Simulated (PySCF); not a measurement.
The same groups moved round the core (styrene silyl+vinyl). All species are isolated molecules in the gas phase. One relaxed conformer stands for each flexible species; it need not be the lowest. Strings in code marks are SMILES.

Quantity: electronic energy of isomers of C10H12Si relative to `C=C/C=C/c1ccc([SiH3])cc1` (C–C–C–C torsion 180°, C–C–C–C torsion -2°), in kcal/mol.

Level 1: B3LYP-D3(BJ)/def2-TZVP // B3LYP-D3(BJ)/def2-SVP (PySCF)
Level 2: PBE-D3(BJ)/def2-TZVP // B3LYP-D3(BJ)/def2-SVP (PySCF)
Level 3: B3LYP/3-21G // B3LYP-D3(BJ)/def2-SVP (PySCF)
Level 4: HF/STO-3G // B3LYP-D3(BJ)/def2-SVP (PySCF)

```csv
species,level 2,level 3,level 4
"`C=C/C([SiH3])=C/c1ccccc1` (C–C–C–Si torsion -10°, C–C–C–C torsion -148°)",3.12,4.57,5.72
"`C=C/C=C(\[SiH3])c1ccccc1` (C–C–C–C torsion -178°, Si–C–C–C torsion -142°)",2.30,3.13,4.23
"`C=C/C=C\c1cccc([SiH3])c1` (C–C–C–C torsion -175°, C–C–C–C torsion -146°)",3.13,3.16,3.90
"`C=C/C(=C/[SiH3])c1ccccc1` (C–C–C–C torsion -174°, C–C–C–C torsion -118°)",3.10,4.12,4.90
"`C=C/C([SiH3])=C\c1ccccc1` (C–C–C–Si torsion -18°, C–C–C–C torsion 148°)",3.00,3.60,5.33
```

Question: What does level 1 give for each, and how far do the other levels lie from it on average?

Answer: 
- `C=C/C([SiH3])=C/c1ccccc1` (C–C–C–Si torsion -10°, C–C–C–C torsion -148°): 3.19
- `C=C/C=C(\[SiH3])c1ccccc1` (C–C–C–C torsion -178°, Si–C–C–C torsion -142°): 2.32
- `C=C/C=C\c1cccc([SiH3])c1` (C–C–C–C torsion -175°, C–C–C–C torsion -146°): 2.88
- `C=C/C(=C/[SiH3])c1ccccc1` (C–C–C–C torsion -174°, C–C–C–C torsion -118°): 2.37
- `C=C/C([SiH3])=C\c1ccccc1` (C–C–C–Si torsion -18°, C–C–C–C torsion 148°): 2.86
Mean absolute difference from level 1, which has limits of its own, over these rows (drawn at random from the members that have all these levels): level 2 0.24 kcal/mol, level 3 0.99 kcal/mol, level 4 2.09 kcal/mol.
